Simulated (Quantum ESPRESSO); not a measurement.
# Quadrupole interaction in Rb₂LiAlF₆ (changed cell)

```yaml
crystal:
  lattice:
    - [0.00000, 4.13451, 4.07281]
    - [4.13451, 0.00000, 4.07281]
    - [4.13451, 4.13451, 0.00000]
  atoms:
    - { symbol: Rb, position: [0.75000, 0.75000, 0.75000] }
    - { symbol: Rb, position: [0.25000, 0.25000, 0.25000] }
    - { symbol: Li, position: [0.50000, 0.50000, 0.50000] }
    - { symbol: Al, position: [0.00000, 0.00000, 0.00000] }
    - { symbol: F, position: [0.77558, 0.22442, 0.22442] }
    - { symbol: F, position: [0.22442, 0.77558, 0.77558] }
    - { symbol: F, position: [0.22442, 0.77558, 0.22442] }
    - { symbol: F, position: [0.77558, 0.22442, 0.77558] }
    - { symbol: F, position: [0.22851, 0.22851, 0.77149] }
    - { symbol: F, position: [0.77149, 0.77149, 0.22851] }
```
The cell was made here from a computed Materials Project entry: strained by -1 % along the cube axis and by +0.5 % across it, atoms relaxed (PBE without dispersion, pw.x of a modified build of Quantum ESPRESSO, symmetry kept). The parent is Rb2LiAlF6 in Fm-3m; whether this form has been observed was not checked. Stability against distortions was not tested.

Principal values are ordered |Vxx| ≤ |Vyy| ≤ |Vzz|, η = (Vxx − Vyy)/Vzz, and C_Q = eQVzz/h is given by its size. Cores are frozen. Against all-electron runs on small test molecules, this scheme's |Vzz| missed by −6 to +4 % (−29 % in KF) on F. The structure is static (0 K, no zero-point motion).

Quadrupole moments taken as inputs (sizes, barn, from the tables of PySCF and pymatgen): ⁸⁵Rb 0.276, ⁷Li 0.0401, ²⁷Al 0.1466.

**Question.** What do the calculations give at each independent site (field gradients by the PAW reconstruction of the field gradient on a scalar-relativistic PBE ground state (Quantum ESPRESSO, JTH datasets), 22.5 Ha, k-mesh 5×5×5 through Γ)?

**Answer.** 
```csv
site,site symmetry,Vzz (10²¹ V/m²),η_Q,∣C_Q∣ (MHz)
"Rb (atoms 1, 2)",-4m2,under 0.2,–,under 1.3 (⁸⁵Rb)
Li (atom 3),4/mmm,under 0.2,–,under 0.19 (⁷Li)
Al (atom 4),4/mmm,under 0.2,–,under 0.69 (²⁷Al)
"F1 (atoms 5, 6, 7, 8)",m2m,7.96,0.01,–
"F2 (atoms 9, 10)",4mm,8.05,0.00,–
```
